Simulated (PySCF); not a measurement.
Gas-phase reaction: 2 Sb + 3 I2 → 2 SbI3

Computed with PySCF (xtb for GFN2) and rigid-rotor harmonic-oscillator thermochemistry at 1 bar. † marks an energy on the PBE0/def2-TZVP geometry and frequencies; other levels use their own. MP2 and CCSD(T) freeze the core. Open shells (unrestricted): Sb (multiplicity 4); the rest are closed-shell singlets. GFN2 has no spin-polarisation term. I, Sb: scalar-relativistic def2 core potential, no spin-orbit coupling. MP2 isn't extrapolated to the basis-set limit. CCSD(T) isn't extrapolated to the basis-set limit.

| level | ΔH°(298 K), kJ |
|---|---|
| BLYP/def2-TZVP† | -773 |
| CCSD(T)/def2-TZVPP† | -729 |
| GFN2-xTB | -992 |
| MP2/def2-SVP† | -682 |
| MP2/def2-TZVPP† | -774 |
| PBE0/def2-QZVP† | -783 |
| PBE0/def2-SVP† | ___ |
| PBE0/def2-TZVP | ___ |
| r2SCAN/def2-TZVP† | ___ |
| LDA/def2-TZVP† | ___ |
| ωB97X-V/def2-TZVP† | -813 |

Question: Fill in the missing entries.

Answer: 
- PBE0/def2-SVP†, ΔH°(298 K), kJ: -780
- PBE0/def2-TZVP, ΔH°(298 K), kJ: -782
- r2SCAN/def2-TZVP†, ΔH°(298 K), kJ: -806
- LDA/def2-TZVP†, ΔH°(298 K), kJ: -968
